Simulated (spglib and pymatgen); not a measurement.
La3(VN3)2 in I4/mmm

Space group I4/mmm (No. 139); a = 3.904 Å, b = 3.904 Å, c = 19.989 Å, α = 90.00°, β = 90.00°, γ = 90.00°

| atom | site | symmetry | x | y | z |
|---|---|---|---|---|---|
| La | 2a | 4/mmm | 0.0000 | 0.0000 | 0.0000 |
| La | 4e | 4mm | 0.0000 | 0.0000 | 0.1772 |
| V | 4e | 4mm | 0.0000 | 0.0000 | 0.3965 |
| N | 8g | 2mm. | 0.0000 | 0.5000 | 0.0869 |
| N | 4e | 4mm | 0.0000 | 0.0000 | 0.3066 |

Decompose the zone-centre vibrations into irreducible representations and say which are IR or Raman active.

Point group 4/mmm, 11 atoms in the primitive cell, 33 modes. Γ = 4A1g + B1g + 5Eg + 5A2u + B2u + 6Eu. Acoustic: A2u + Eu. IR active: 4A2u + 5Eu. Raman active: 4A1g + B1g + 5Eg. Silent: B2u. (Labels as in phonopy's character tables, standard setting.)

The structure is the DFT-relaxed one (GGA, GGA+U or r2SCAN) of Materials Project entry mp-31054. (spglib and pymatgen; tolerance 0.01 Å.)
